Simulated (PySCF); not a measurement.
Gas-phase reaction: 4 H₃SiOH ⇌ 3 SiH₄ + H₂O + SiO(OH)₂

Computed with PySCF and rigid-rotor harmonic-oscillator thermochemistry at 1 bar. † marks an energy on the PBE0/def2-TZVP geometry and frequencies. All species are closed-shell singlets. B3LYP is the form with VWN-RPA correlation. H₃SiOH, SiO(OH)₂: computed as isolated molecules; such fragments, hydroxides, amides, oligomers or adducts are transient or little studied in the gas. The harmonic model lacks anharmonicity and excited electronic states, which grow with temperature; levels with a mode under 35 cm⁻¹ are left out. Internal rotation in H₃SiOH, SiO(OH)₂ is treated as a harmonic vibration of one conformer, which makes the entropy rough.

| level | ΔE electronic, kJ | ΔH°(298 K), kJ | ΔS°(298 K), J/K | ΔG°(2000 K), kJ |
|---|---|---|---|---|
| B3LYP/def2-TZVP† | 178 | 168 | 63 | 60 |
| BLYP/def2-TZVP† | 154 | 144 | 63 | 36 |
| PBE0/def2-QZVP† | 186 | 177 | 63 | 69 |
| PBE0/def2-SVP† | 189 | 180 | 63 | 72 |
| r2SCAN/def2-TZVP† | 183 | 173 | 63 | 66 |
ΔH° is lowest at BLYP/def2-TZVP† and highest at PBE0/def2-SVP†. No reference value is set beside these.
